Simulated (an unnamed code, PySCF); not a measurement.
Gas-phase enthalpy of formation at 298 K, by the atomisation route, of N#CC#N (SMILES; C2N2). Each molecule is optimised on its own at B3LYP-D3(BJ)/def2-TZVP (unnamed code). Correlated levels leave the core frozen unless marked. Open shells are spin-unrestricted. No spin-orbit coupling. Non-relativistic. CBS(X,Y): correlation extrapolated as X^-3; Hartree-Fock from the larger set. Unstable Hartree-Fock reference: N#CC#N. Thermal terms are rigid-rotor harmonic-oscillator values from B3LYP-D3(BJ) frequencies (PySCF) at 298.15 K and 1 atm. 1 Eh = 627.5095 kcal/mol.

```csv
species,count,"E, CCSD(T)/CBS(aug-cc-pVTZ,aug-cc-pVQZ) (unnamed code) (Eh)","E, PBE/def2-TZVPD (unnamed code) (Eh)",measured ΔHf at 0 K (kcal/mol),H(298) - H(0) of the element (kcal/mol)
N#CC#N,1,-185.43221,-185.51440,-,-
C atom,2,-37.78944,-37.79605,169.98,0.25
N atom,2,-54.52984,-54.53224,112.53,1.04
```

Molecule: zero-point energy 10.30, H(298) - H(0) 2.95 kcal/mol. The route leaves out scalar relativity and anharmonic zero-point terms, the atoms' spin-orbit terms, and in the frozen-core level the core correlation. Atomic data: G2/97 table in ASE.

**Question.** Work out De, D0 and ΔHf at 0 and 298 K at both levels, and their errors against the measured value.

**Answer.** 
The atoms' values sum to 565.02 (0 K) and 2.58 (thermal), in kcal/mol.
- CCSD(T)/CBS(aug-cc-pVTZ,aug-cc-pVQZ): De = 498.02; D0 = 498.02 - 10.30 = 487.72; ΔHf(0 K) = 565.02 - 487.72 = 77.30; ΔHf(298 K) = 77.30 + 2.95 - 2.58 = 77.67; error +3.6.
- PBE/def2-TZVPD: De = 538.29; D0 = 538.29 - 10.30 = 527.99; ΔHf(0 K) = 565.02 - 527.99 = 37.03; ΔHf(298 K) = 37.03 + 2.95 - 2.58 = 37.40; error -36.7.
Measured: 74.1 kcal/mol (Active Thermochemical Tables 1.112 (ions: stationary electron), as tabulated in the package chemicals).
